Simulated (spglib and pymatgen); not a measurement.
**Tl$_{6}$SBr$_{4}$ in P4/mnc**

Space group P4/mnc (No. 128); a = b = 9.0088 Å, c = 9.5673 Å, α = β = γ = 90.00°

| atom | site | symmetry | x | y | z |
|---|---|---|---|---|---|
| Tl | 8h | m.. | 0.3942 | 0.1868 | 0.0000 |
| Tl | 4e | 4.. | 0.0000 | 0.0000 | 0.1996 |
| S | 2b | 4/m.. | 0.0000 | 0.0000 | 0.5000 |
| Br | 8g | ..2 | 0.1699 | 0.3301 | 0.2500 |

In the conventional cell, repeated periodically, the Tl atom at (0.0000, 0.0000, 0.1996) of the first cell is replaced by Sc; no atom relaxes.

Task: Give the symmetry of the changed crystal and its independent sites.

Result: Tetragonal, point group 4 (order 4, from 16), Pearson symbol tP22. Sites in one of the equivalent settings:

Space group P4 (No. 75); a = 9.009 Å, b = 9.009 Å, c = 9.567 Å, α = 90.00°, β = 90.00°, γ = 90.00°

```
atom  site  symmetry       x       y       z
----  ----  --------  ------  ------  ------
Tl      4d         1  0.3132  0.1058  0.5000
Tl      4d         1  0.3942  0.1868  0.0000
Tl      1a       4..  0.0000  0.0000  0.8004
Sc      1a       4..  0.0000  0.0000  0.1996
Tl      1b       4..  0.5000  0.5000  0.6996
Tl      1b       4..  0.5000  0.5000  0.3004
S       1a       4..  0.0000  0.0000  0.5000
S       1b       4..  0.5000  0.5000  0.0000
Br      4d         1  0.1699  0.3301  0.7500
Br      4d         1  0.1699  0.3301  0.2500
```

Structure: Materials Project mp-28518, relaxed with DFT. (spglib and pymatgen; tolerance 0.01 Å.)
